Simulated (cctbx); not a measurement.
# Which space group?

Cell: a = 8.1590 Å, b = 8.1590 Å, c = 8.1590 Å, α = 90.00°, β = 90.00°, γ = 90.00°. Expected content of the cell: Ni2 Ti24 Sc8.

Simulated single-crystal data (cctbx): Mo Kα, λ = 0.71073 Å, to d = 0.75 Å, 80 % of the full sphere, strongest reflection 70000 counts, noise from counting, a 3 % proportional error and a noise floor of 8 counts (s.d.); no absorption, some extinction.

Tests on the unmerged data give:

```text
4323 reflections to d = 0.751 A
centring   violations  <I/sigma> of those
    A        932 of  2152      8.1
    B        926 of  2151      8.1
    C        920 of  2161      8.0
    I          0 of  2167     -0.0
    R       1210 of  2858      8.4
    F       1389 of  3232      8.1
Laue class    unique    Rint  (classes that these axes allow; Friedel mates merged)
I 1 2/m 1         723   0.026
I 1 1 2/m         726   0.024
I 2/m 1 1         727   0.026
I m m m           412   0.027
I 4/m             367   0.028
I 4/m m m         226   0.028
I m -3            140   0.028
I m -3 m           90   0.029
space group    extra absences  I>4sigma  <I/sigma>
I 4 3 2                 0          0         -  acentric
I -4 3 m                0          0         -  acentric
I m -3 m                0          0         -  centric
Wilson B = 0.57 A^2   <|E^2-1|> = 0.854 (0.968 centric, 0.736 acentric)   E^2>4: 1.1 %
shell (A)         n   <I/sigma>
 5.77 - 1.43     17     72.8
 1.43 - 1.14     14     84.7
 1.14 - 1.00     12     97.4
 1.00 - 0.90     11     78.3
 0.90 - 0.84     12     71.3
 0.84 - 0.79     12     62.1
 0.79 - 0.75     12     81.6
```

**Question.** What are the lattice type, the Laue class and the likely space group?

The reflections that I centring forbids are absent (⟨I/σ⟩ near 0), so the lattice is I.

Rint stays low (0.024 to 0.029) up to I m -3 m, the highest class in these axes.

3 settings pass the absence test. No glide or screw absences show, which leaves I 4 3 2, I -4 3 m and I m -3 m.

⟨|E²−1|⟩ = 0.854 lies between the two ideal values. The Wilson B of 0.57 Å² means U ≈ 0.0072 Å².

The true group is Im-3m (no. 229), Laue class m-3m, centrosymmetric. The tables only narrow the choice to the tied entries; cell content, site symmetry and trial solutions must settle it.

This is a model crystal, built by substitution and not relaxed, with assumed displacement parameters.

Cost of the run (cctbx, space-group search, Sc4Ti12Ni): 0.28 s of wall time on 1 thread of Arm Neoverse V2, shared host.

[Logs are printed without paths, hosts, clocks, repeated set-up lines and the standing remarks that a program may print on its own settings, such as how far it seeks lower states.]
